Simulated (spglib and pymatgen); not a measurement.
```yaml
crystal:
  lattice:
    - [5.45055, 0.00000, 0.00000]
    - [0.00000, 5.84651, 0.00000]
    - [-0.66790, 0.00000, 7.43468]
  atoms:
    - { symbol: Cu, position: [0.00000, 0.50000, 0.00000] }
    - { symbol: Cu, position: [0.00000, 0.00000, 0.00000] }
    - { symbol: Cu, position: [0.50443, 0.25000, 0.99552] }
    - { symbol: Cu, position: [0.49557, 0.75000, 0.00448] }
    - { symbol: N, position: [0.22108, 0.25000, 0.40142] }
    - { symbol: N, position: [0.77892, 0.75000, 0.59858] }
    - { symbol: O, position: [0.89870, 0.25000, 0.87266] }
    - { symbol: O, position: [0.10130, 0.75000, 0.12734] }
    - { symbol: O, position: [0.30879, 0.49721, 0.90701] }
    - { symbol: O, position: [0.69121, 0.50279, 0.09299] }
    - { symbol: O, position: [0.69121, 0.99721, 0.09299] }
    - { symbol: O, position: [0.30879, 0.00279, 0.90701] }
    - { symbol: O, position: [0.18810, 0.25000, 0.22673] }
    - { symbol: O, position: [0.81190, 0.75000, 0.77327] }
    - { symbol: O, position: [0.23710, 0.43621, 0.47969] }
    - { symbol: O, position: [0.76290, 0.56379, 0.52031] }
    - { symbol: O, position: [0.76290, 0.93621, 0.52031] }
    - { symbol: O, position: [0.23710, 0.06379, 0.47969] }
```

Problem. Write the same structure as an XYZ file.

Solution. 
```xyz
18
Lattice="5.4505 0.0000 0.0000 0.0000 5.8465 0.0000 -0.6679 0.0000 7.4347" Properties=species:S:1:pos:R:3 pbc="T T T"
Cu     0.0000     2.9233     0.0000
Cu     0.0000     0.0000     0.0000
Cu     2.0845     1.4616     7.4014
Cu     2.6981     4.3849     0.0333
N      0.9369     1.4616     2.9844
N      3.8458     4.3849     4.4503
O      4.3156     1.4616     6.4879
O      0.4671     4.3849     0.9467
O      1.0773     2.9069     6.7433
O      3.7054     2.9396     0.6914
O      3.7054     5.8302     0.6914
O      1.0773     0.0163     6.7433
O      0.8738     1.4616     1.6857
O      3.9088     4.3849     5.7490
O      0.9719     2.5503     3.5663
O      3.8107     3.2962     3.8683
O      3.8107     5.4736     3.8683
O      0.9719     0.3729     3.5663
```

The structure is the DFT-relaxed one (GGA, GGA+U or r2SCAN) of Materials Project entry mp-1188223. (spglib and pymatgen; tolerance 0.01 Å.)
